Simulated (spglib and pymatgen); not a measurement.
Space group Pmmn, origin choice 1 (No. 59); a = 3.6222 Å, b = 11.4892 Å, c = 4.7274 Å, α = β = γ = 90.00°

| atom | site | symmetry | x | y | z |
|---|---|---|---|---|---|
| Li | 2b | mm2 | 0.5000 | 0.0000 | 0.2152 |
| V | 4e | m.. | 0.0000 | 0.1507 | 0.6075 |
| O | 4e | m.. | 0.5000 | 0.3689 | 0.0486 |
| O | 2a | mm2 | 0.0000 | 0.0000 | 0.4681 |
| O | 4e | m.. | 0.0000 | 0.3228 | 0.5244 |

Problem. How many optical modes are there at Γ, of which symmetry, and which show in IR and Raman spectra?

Solution. Point group mmm, 16 atoms in the primitive cell, 48 modes. Γ = 8Ag + 3B1g + 5B2g + 8B3g + 3Au + 8B1u + 8B2u + 5B3u. Acoustic: B1u + B2u + B3u. IR active: 7B1u + 7B2u + 4B3u. Raman active: 8Ag + 3B1g + 5B2g + 8B3g. Silent: 3Au. (Labels as in phonopy's character tables, standard setting.)

Structure: Materials Project mp-18934, relaxed with DFT. By spglib and pymatgen, symprec 0.01 Å.
